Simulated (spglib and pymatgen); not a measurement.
The cell below is in an arbitrary setting: basis, origin, orientation and order of atoms are not standard.

```xyz
10
Lattice="4.3584 8.8533 8.6169 2.1276 6.2259 2.4860 -4.1477 5.3784 1.8270" Properties=species:S:1:pos:R:3 pbc="T T T"
Ni     4.4329    13.7381     9.1364
Ni     2.2537     9.3115     4.8279
Pd    -0.2353     8.9406     6.3324
Pd     0.6465    13.2615     6.9729
Pd    -1.9355    10.5172     4.3368
Pd     2.3468    11.6849     8.9685
Te     3.3902     9.7541     7.0328
Te     1.1688     7.0697     4.4455
Te    -1.5635     4.9527     2.4329
Te     1.9747    17.2494    10.8724
```

Problem. Reduce this cell to its standard setting and name the space group.

Solution. Orthorhombic, point group mmm, Pearson symbol oI20; the primitive cell holds 10 atoms. Sites, in one of the equivalent choices of origin:

Space group Ibam (No. 72); a = 6.366 Å, b = 11.450 Å, c = 5.123 Å, α = β = γ = 90.00°

| atom | site | symmetry | x | y | z |
|---|---|---|---|---|---|
| Ni | 4a | 222 | 0.0000 | 0.0000 | 0.2500 |
| Te | 8j | ..m | 0.2211 | 0.1442 | 0.0000 |
| Pd | 8j | ..m | 0.1314 | 0.3949 | 0.0000 |

Structure: Materials Project mp-12463, relaxed with DFT. Analysis: spglib and pymatgen, 0.01 Å.
